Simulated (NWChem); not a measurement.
C2H2BrCl; SMILES BrC(=C)Cl

Computed with NWChem. Geometry: optimised at PBE0/def2-SVP. Ions are spin-unrestricted doublets at the neutral geometry; other ion states weren't tried.

For level PBE/def2-SVP:

* **−ε(HOMO) (eV)**: 6.17

Q: How do the values read with level B3LYP/def2-SVP instead?

A: The −ε(HOMO) (eV) comes out as 7.09.
